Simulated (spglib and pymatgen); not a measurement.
# V$_{3}$Re: a form to analyse

This cell was written in a non-standard basis with a shifted origin.

```cif
data_ReV3
_chemical_formula_sum 'Re1 V3'
_space_group_name_H-M_alt 'P 1'
_space_group_IT_number 1
_cell_length_a 6.00290
_cell_length_b 4.24469
_cell_length_c 4.24469
_cell_angle_alpha 120.000
_cell_angle_beta 90.000
_cell_angle_gamma 45.000
loop_
_space_group_symop_operation_xyz
  'x, y, z'
loop_
_atom_site_label
_atom_site_type_symbol
_atom_site_fract_x
_atom_site_fract_y
_atom_site_fract_z
_atom_site_occupancy
Re1 Re 0.36017 0.46771 0.48948 1
V1 V 0.86017 0.46771 0.48948 1
V2 V 0.61017 0.46771 0.98948 1
V3 V 0.11017 0.46771 0.98948 1
```

**Question.** What is the symmetry of this crystal? Give space group, standard cell and sites.

**Answer.** Cubic, point group m-3m, Pearson symbol cF16; the primitive cell holds 4 atoms. Sites, in one of the equivalent choices of origin:

Space group Fm-3m (No. 225); a = b = c = 6.0029 Å, α = β = γ = 90.00°

| atom | site | symmetry | x | y | z |
|---|---|---|---|---|---|
| V | 8c | -43m | 0.2500 | 0.2500 | 0.2500 |
| V | 4a | m-3m | 0.0000 | 0.0000 | 0.0000 |
| Re | 4b | m-3m | 0.5000 | 0.5000 | 0.5000 |

Coordinates from mp-865385 of the Materials Project (computed, not measured). Worked out with spglib and pymatgen to 0.01 Å.
